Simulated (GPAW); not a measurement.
Entries from a set of simulations; values are calculated unless marked as measured.

```json
{"subject": "SnTe (Fm-3m): G0W0 with GPAW, start to end", "lattice_ang": [[-0.0, 3.1508, 3.1508], [3.1508, -0.0, 3.1508], [3.1508, 3.1508, -0.0]], "atoms": [["Sn", 0.0, 0.0, 0.0], ["Te", 0.5, 0.5, 0.5]], "method": "DFT, PBE, plane waves, PAW (and 1 further level or step)", "program": "GPAW 26.7.0", "settings_of_one_run": "cutoff 450 eV, GPAW PAW setups 1.2.1 data release, 4×4×4 k-mesh, nbands 748", "cost": "4 runs, 4.3 min in all on 4 MPI ranks of Arm Neoverse V1, shared host (the runs of this entry)", "notes": "The database entry behind the starting cell differs from later determinations by our own check (about 0.3 % short). The cell and positions come from the Crystallography Open Database and are kept as given unless a step says otherwise. Limits: no spin-orbit coupling. Bands and cutoff are finite, so the gap is not at the basis limit. The miss can reach some tenths of an eV and take either sign; the mesh is an error of its own. The 4×4×4 mesh is coarse for this cell, which bears on the long-range parts of exchange and screening. With atoms this heavy and so narrow a gap, spin-orbit coupling can invert the bands. These scalar-relativistic gaps are then model values, not to be set against experiment, and a spin-orbit change taken from DFT can’t simply be added.", "results": {"pbe_gap": "0.11 eV, direct", "g0w0_gap_on_the_mesh": "0.19 eV", "gw_settings": "4×4×4 mesh, 343 bands, screening to 180 eV, Godby-Needs plasmon pole", "known_limits": "not at the basis limit; model gap, bands may invert with spin-orbit coupling; no spin-orbit coupling; coarse k mesh"}}
```

[Paths, hosts, dates, memory and timing lines, banners, echoed tables and standing remarks are left out of the program output.]

[Logs are printed without paths, hosts, clocks, repeated set-up lines and the standing remarks that a program may print on its own settings, such as how far it seeks lower states.]

[Runs of the session that timed out or met a known fault of the program may be left out.]

[Hosts, paths, dates, database ids (printed as entryN), source tags and the programs' standing remarks are cut or masked in the printed files.]
